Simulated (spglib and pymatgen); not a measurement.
# Dy2Si5Rh3 in C2/c

Space group C2/c (No. 15); a = 11.0584 Å, b = 11.7602 Å, c = 5.6530 Å, α = 90.00°, β = 118.11°, γ = 90.00°

| atom | site | symmetry | x | y | z |
|---|---|---|---|---|---|
| Dy | 8f | 1 | 0.2675 | 0.1338 | 0.2614 |
| Si | 8f | 1 | 0.1615 | 0.1044 | 0.6610 |
| Si | 4e | 2 | 0.0000 | 0.2107 | 0.2500 |
| Si | 4e | 2 | 0.0000 | 0.5117 | 0.2500 |
| Si | 4e | 2 | 0.0000 | 0.2239 | 0.7500 |
| Rh | 8f | 1 | 0.1008 | 0.3604 | 0.1267 |
| Rh | 4e | 2 | 0.0000 | 0.0022 | 0.2500 |

**Question.** Expand the sites to the full conventional cell.

**Answer.** 40 atoms, in fractional coordinates:

```csv
atom,x,y,z
Dy,0.2325,0.3662,0.7386
Dy,0.2325,0.6338,0.2386
Dy,0.2675,0.1338,0.2614
Dy,0.2675,0.8662,0.7614
Dy,0.7325,0.1338,0.2386
Dy,0.7325,0.8662,0.7386
Dy,0.7675,0.3662,0.7614
Dy,0.7675,0.6338,0.2614
Si,0.1615,0.1044,0.6610
Si,0.1615,0.8956,0.1610
Si,0.3385,0.3956,0.3390
Si,0.3385,0.6044,0.8390
Si,0.6615,0.3956,0.1610
Si,0.6615,0.6044,0.6610
Si,0.8385,0.1044,0.8390
Si,0.8385,0.8956,0.3390
Si,0.0000,0.2107,0.2500
Si,0.0000,0.7893,0.7500
Si,0.5000,0.2893,0.7500
Si,0.5000,0.7107,0.2500
Si,0.0000,0.4883,0.7500
Si,0.0000,0.5117,0.2500
Si,0.5000,0.0117,0.2500
Si,0.5000,0.9883,0.7500
Si,0.0000,0.2239,0.7500
Si,0.0000,0.7761,0.2500
Si,0.5000,0.2761,0.2500
Si,0.5000,0.7239,0.7500
Rh,0.1008,0.3604,0.1267
Rh,0.1008,0.6396,0.6267
Rh,0.3992,0.1396,0.8733
Rh,0.3992,0.8604,0.3733
Rh,0.6008,0.1396,0.6267
Rh,0.6008,0.8604,0.1267
Rh,0.8992,0.3604,0.3733
Rh,0.8992,0.6396,0.8733
Rh,0.0000,0.0022,0.2500
Rh,0.0000,0.9978,0.7500
Rh,0.5000,0.4978,0.7500
Rh,0.5000,0.5022,0.2500
```

Structure: Materials Project mp-1188825, relaxed with DFT. (spglib and pymatgen; tolerance 0.01 Å.)
